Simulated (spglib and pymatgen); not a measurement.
Data:

```
CELL_PARAMETERS angstrom
      6.62786     0.00000     0.00000
      0.00000     9.20850     0.00000
     -6.35269     0.00000     9.39983
ATOMIC_POSITIONS crystal
  K  0.40370 0.54080 0.78140
  K  0.40370 0.45920 0.28140
  K  0.59920 0.03960 0.72560
  K  0.59920 0.96040 0.22560
  K  0.95320 0.89790 0.07920
  K  0.95320 0.10210 0.57920
  K  0.79120 0.72240 0.54410
  K  0.79120 0.27760 0.04410
  K  0.21020 0.77840 0.46310
  K  0.21020 0.22160 0.96310
  K  0.05080 0.59990 0.92910
  K  0.05080 0.40010 0.42910
  Ge 0.68860 0.39400 0.63390
  Ge 0.68860 0.60600 0.13390
  Ge 0.31580 0.89250 0.87350
  Ge 0.31580 0.10750 0.37350
  O  0.75440 0.66510 0.30030
  O  0.75440 0.33490 0.80030
  O  0.49200 0.54660 0.56930
  O  0.49200 0.45340 0.06930
  O  0.50880 0.74760 0.99950
  O  0.50880 0.25240 0.49950
  O  0.51000 0.04620 0.93990
  O  0.51000 0.95380 0.43990
  O  0.05710 0.90980 0.88140
  O  0.05710 0.09020 0.38140
  O  0.24210 0.84080 0.70370
  O  0.24210 0.15920 0.20370
  O  0.95280 0.41810 0.63270
  O  0.95280 0.58190 0.13270
```

**Question.** Reduce this cell to its standard setting and name the space group.

**Answer.** Monoclinic, point group m, Pearson symbol mP30; the primitive cell holds 30 atoms. Sites, in one of the equivalent choices of origin:

Space group Pc (No. 7); a = 6.6279 Å, b = 9.2085 Å, c = 11.3452 Å, α = γ = 90.00°, β = 124.05°

| atom | site | symmetry | x | y | z |
|---|---|---|---|---|---|
| K | 2a | 1 | 0.4037 | 0.4592 | 0.2814 |
| K | 2a | 1 | 0.5992 | 0.0396 | 0.7256 |
| K | 2a | 1 | 0.9532 | 0.1021 | 0.5792 |
| K | 2a | 1 | 0.7912 | 0.2776 | 0.0441 |
| K | 2a | 1 | 0.2102 | 0.2216 | 0.9631 |
| K | 2a | 1 | 0.0508 | 0.4001 | 0.4291 |
| Ge | 2a | 1 | 0.6886 | 0.6060 | 0.1339 |
| Ge | 2a | 1 | 0.3158 | 0.1075 | 0.3735 |
| O | 2a | 1 | 0.7544 | 0.6651 | 0.3003 |
| O | 2a | 1 | 0.4920 | 0.4534 | 0.0693 |
| O | 2a | 1 | 0.5088 | 0.2524 | 0.4995 |
| O | 2a | 1 | 0.5100 | 0.0462 | 0.9399 |
| O | 2a | 1 | 0.0571 | 0.0902 | 0.3814 |
| O | 2a | 1 | 0.2421 | 0.1592 | 0.2037 |
| O | 2a | 1 | 0.9528 | 0.5819 | 0.1327 |

The structure is the DFT-relaxed one (GGA, GGA+U or r2SCAN) of Materials Project entry mp-5116. Analysis: spglib and pymatgen, 0.01 Å.
